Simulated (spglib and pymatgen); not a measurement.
An unreduced description of a crystal follows.

```yaml
crystal:
  lattice:
    - [-16.19838, -2.34551, -0.36706]
    - [-13.94755, -6.00168, 4.53775]
    - [-19.84290, 5.42291, 3.27827]
  atoms:
    - { symbol: Br, position: [0.71697, 0.15562, 0.77058] }
    - { symbol: Br, position: [0.52237, 0.64402, 0.58648] }
    - { symbol: Br, position: [0.07357, 0.95642, 0.34328] }
    - { symbol: Br, position: [0.87897, 0.44482, 0.15918] }
    - { symbol: Cu, position: [0.42907, 0.58082, 0.35308] }
    - { symbol: Cu, position: [0.16687, 0.01962, 0.57668] }
    - { symbol: Cu, position: [0.30087, 0.05542, 0.12498] }
    - { symbol: Cu, position: [0.29507, 0.54502, 0.80478] }
    - { symbol: P, position: [0.38437, 0.99472, 0.35438] }
    - { symbol: P, position: [0.48587, 0.57792, 0.81248] }
    - { symbol: P, position: [0.61267, 0.35342, 0.27818] }
    - { symbol: P, position: [0.83567, 0.54812, 0.58138] }
    - { symbol: P, position: [0.81147, 0.41852, 0.81868] }
    - { symbol: P, position: [0.17437, 0.56712, 0.77548] }
    - { symbol: P, position: [0.58397, 0.12762, 0.03738] }
    - { symbol: P, position: [0.70847, 0.82852, 0.90768] }
    - { symbol: P, position: [0.78447, 0.18192, 0.11108] }
    - { symbol: P, position: [0.76027, 0.05232, 0.34838] }
    - { symbol: P, position: [0.21157, 0.60572, 0.57538] }
    - { symbol: P, position: [0.11007, 0.02252, 0.11728] }
    - { symbol: P, position: [0.42157, 0.03332, 0.15428] }
    - { symbol: P, position: [0.01197, 0.47282, 0.89238] }
    - { symbol: P, position: [0.88747, 0.77192, 0.02208] }
    - { symbol: P, position: [0.98327, 0.24702, 0.65158] }
    - { symbol: S, position: [0.19897, 0.39952, 0.71268] }
    - { symbol: S, position: [0.75347, 0.91262, 0.74008] }
    - { symbol: S, position: [0.88927, 0.56292, 0.63188] }
    - { symbol: S, position: [0.84247, 0.68782, 0.18968] }
    - { symbol: S, position: [0.43407, 0.53042, 0.54828] }
    - { symbol: S, position: [0.48617, 0.47462, 0.20168] }
    - { symbol: S, position: [0.39527, 0.59982, 0.96108] }
    - { symbol: S, position: [0.10977, 0.12582, 0.72808] }
    - { symbol: S, position: [0.16187, 0.07002, 0.38148] }
    - { symbol: S, position: [0.70667, 0.03752, 0.29788] }
    - { symbol: S, position: [0.20067, 0.00062, 0.96868] }
    - { symbol: S, position: [0.39697, 0.20092, 0.21708] }
```

What is the symmetry of this crystal? Give space group, standard cell and sites.

Triclinic, point group -1, Pearson symbol aP36; the primitive cell holds 36 atoms. Sites, in one of the equivalent choices of origin:

Space group P-1 (No. 2); a = 6.5185 Å, b = 9.3231 Å, c = 15.8476 Å, α = 98.07°, β = 97.12°, γ = 107.95°

```json
[
 {"atom": "Cu", "site": "2i", "symmetry": "1", "x": "0.0193", "y": "0.1118", "z": "0.7999"},
 {"atom": "Cu", "site": "2i", "symmetry": "1", "x": "0.3370", "y": "0.6601", "z": "0.0818"},
 {"atom": "P", "site": "2i", "symmetry": "1", "x": "0.1327", "y": "0.3538", "z": "0.5144"},
 {"atom": "P", "site": "2i", "symmetry": "1", "x": "0.4645", "y": "0.3476", "z": "0.6868"},
 {"atom": "P", "site": "2i", "symmetry": "1", "x": "0.3458", "y": "0.1165", "z": "0.5979"},
 {"atom": "P", "site": "2i", "symmetry": "1", "x": "0.1280", "y": "0.1867", "z": "0.6812"},
 {"atom": "P", "site": "2i", "symmetry": "1", "x": "0.9759", "y": "0.1105", "z": "0.1704"},
 {"atom": "P", "site": "2i", "symmetry": "1", "x": "0.8130", "y": "0.3106", "z": "0.0461"},
 {"atom": "P", "site": "2i", "symmetry": "1", "x": "0.1467", "y": "0.4428", "z": "0.1184"},
 {"atom": "P", "site": "2i", "symmetry": "1", "x": "0.8585", "y": "0.4275", "z": "0.1859"},
 {"atom": "S", "site": "2i", "symmetry": "1", "x": "0.5935", "y": "0.5038", "z": "0.3931"},
 {"atom": "S", "site": "2i", "symmetry": "1", "x": "0.2417", "y": "0.1670", "z": "0.4790"},
 {"atom": "S", "site": "2i", "symmetry": "1", "x": "0.0750", "y": "0.7368", "z": "0.4006"},
 {"atom": "S", "site": "2i", "symmetry": "1", "x": "0.7805", "y": "0.0834", "z": "0.0503"},
 {"atom": "S", "site": "2i", "symmetry": "1", "x": "0.2693", "y": "0.2752", "z": "0.1569"},
 {"atom": "S", "site": "2i", "symmetry": "1", "x": "0.8512", "y": "0.2478", "z": "0.2519"},
 {"atom": "Br", "site": "2i", "symmetry": "1", "x": "0.3460", "y": "0.8784", "z": "0.1898"},
 {"atom": "Br", "site": "2i", "symmetry": "1", "x": "0.7247", "y": "0.6943", "z": "0.0801"}
]
```

Structure: Materials Project mp-1196166, relaxed with DFT. Analysis: spglib and pymatgen, 0.01 Å.
